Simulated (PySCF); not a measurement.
Gas-phase reaction: HNC + CH3CN → C3H4 (propyne) + N2

Computed with PySCF and rigid-rotor harmonic-oscillator thermochemistry at 1 bar. 'Table' is the NASA 1993 thermochemical table (part measured, part estimated). † marks an energy on the PBE0/def2-TZVP geometry and frequencies. MP2 freezes the core. All species are closed-shell singlets. MP2 isn't extrapolated to the basis-set limit. The table's entry may be an old estimate for HNC, CH3CN (not checked at source).

ωB97M-V/def2-TZVP† gives ΔH°(298 K) = -69.1 kJ.

**Question.** What does MP2/def2-TZVPP† give, and where does the table lie?

**Answer.** MP2/def2-TZVPP†: -86.4 kJ. Table: -74.3 kJ.
